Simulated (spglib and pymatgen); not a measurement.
## Ti4Cr2Ge5: a form to analyse

```yaml
crystal:
  lattice:
    - [-3.92831, 8.25392, 2.52354]
    - [3.92831, -8.25392, 2.52354]
    - [3.92831, 8.25392, -2.52354]
  atoms:
    - { symbol: Ti, position: [0.64320, 0.39214, 0.03534] }
    - { symbol: Ti, position: [0.35680, 0.60786, 0.96466] }
    - { symbol: Ti, position: [0.85680, 0.89214, 0.74894] }
    - { symbol: Ti, position: [0.14320, 0.10786, 0.25106] }
    - { symbol: Ti, position: [0.93571, 0.25957, 0.19528] }
    - { symbol: Ti, position: [0.06429, 0.74043, 0.80472] }
    - { symbol: Ti, position: [0.56429, 0.75957, 0.32386] }
    - { symbol: Ti, position: [0.43571, 0.24043, 0.67614] }
    - { symbol: Cr, position: [0.55731, 0.25000, 0.30731] }
    - { symbol: Cr, position: [0.44269, 0.75000, 0.69269] }
    - { symbol: Cr, position: [0.94269, 0.25000, 0.69269] }
    - { symbol: Cr, position: [0.05731, 0.75000, 0.30731] }
    - { symbol: Ge, position: [0.78569, 0.20092, 0.98661] }
    - { symbol: Ge, position: [0.21431, 0.79908, 0.01339] }
    - { symbol: Ge, position: [0.71431, 0.70092, 0.41523] }
    - { symbol: Ge, position: [0.28569, 0.29908, 0.58477] }
    - { symbol: Ge, position: [0.57154, 0.09476, 0.66630] }
    - { symbol: Ge, position: [0.42846, 0.90524, 0.33370] }
    - { symbol: Ge, position: [0.92846, 0.59476, 0.52322] }
    - { symbol: Ge, position: [0.07154, 0.40524, 0.47678] }
    - { symbol: Ge, position: [0.25000, 0.25000, 0.00000] }
    - { symbol: Ge, position: [0.75000, 0.75000, 0.00000] }
```

Q: Convert this structure to an XYZ file.

A: 
```xyz
22
Lattice="-3.9283 8.2539 2.5235 3.9283 -8.2539 2.5235 3.9283 8.2539 -2.5235" Properties=species:S:1:pos:R:3 pbc="T T T"
Ti    -0.8474     2.3639     2.5235
Ti     4.7757     5.8900     0.0000
Ti     3.0809     5.8900     2.5235
Ti     0.8474     2.3639     0.0000
Ti    -1.8890     7.1926     2.5235
Ti     5.8173     1.0613     0.0000
Ti     2.0393     1.0613     2.5235
Ti     1.8890     7.1926     0.0000
Cr     0.0000     5.0730     1.2618
Cr     3.9283     3.1809     1.2618
Cr     0.0000    11.4348     1.2618
Cr     3.9283    -3.1809     1.2618
Ge     1.5786    12.9700     0.0000
Ge     2.3498    -4.7161     2.5235
Ge     1.5786     3.5378     2.5235
Ge     2.3498     4.7161     0.0000
Ge     0.7445     9.4349     0.0000
Ge     3.1838    -1.1810     2.5235
Ge     0.7445     7.0729     2.5235
Ge     3.1838     1.1810     0.0000
Ge     0.0000     0.0000     1.2618
Ge     0.0000     0.0000     3.7853
```

Structure: Materials Project mp-1192266, relaxed with DFT. (spglib and pymatgen; tolerance 0.01 Å.)
